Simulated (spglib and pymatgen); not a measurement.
Cs₂CuF₄ in I4/mmm

```cif
data_Cs4Cu2F8
_chemical_formula_sum 'Cs4 Cu2 F8'
_space_group_name_H-M_alt 'I4/mmm'
_space_group_IT_number 139
_space_group_name_Hall '-I 4 2'
_cell_length_a 4.31941
_cell_length_b 4.31941
_cell_length_c 14.12649
_cell_angle_alpha 90.000
_cell_angle_beta 90.000
_cell_angle_gamma 90.000
loop_
_atom_site_label
_atom_site_type_symbol
_atom_site_symmetry_multiplicity
_atom_site_Wyckoff_symbol
_atom_site_fract_x
_atom_site_fract_y
_atom_site_fract_z
_atom_site_occupancy
Cs1 Cs 4 e 0.00000 0.00000 0.35436 1
Cu1 Cu 2 a 0.00000 0.00000 0.00000 1
F1 F 4 e 0.00000 0.00000 0.13391 1
F2 F 4 c 0.00000 0.50000 0.00000 1
```

### Question
Decompose the zone-centre vibrations into irreducible representations and say which are IR or Raman active.

### Answer
Point group 4/mmm, 7 atoms in the primitive cell, 21 modes. Γ = 2A1g + 2Eg + 4A2u + B2u + 5Eu. Acoustic: A2u + Eu. IR active: 3A2u + 4Eu. Raman active: 2A1g + 2Eg. Silent: B2u. (Labels as in phonopy's character tables, standard setting.)

The structure is the DFT-relaxed one (GGA, GGA+U or r2SCAN) of Materials Project entry mp-1025265. Worked out with spglib and pymatgen to 0.01 Å.
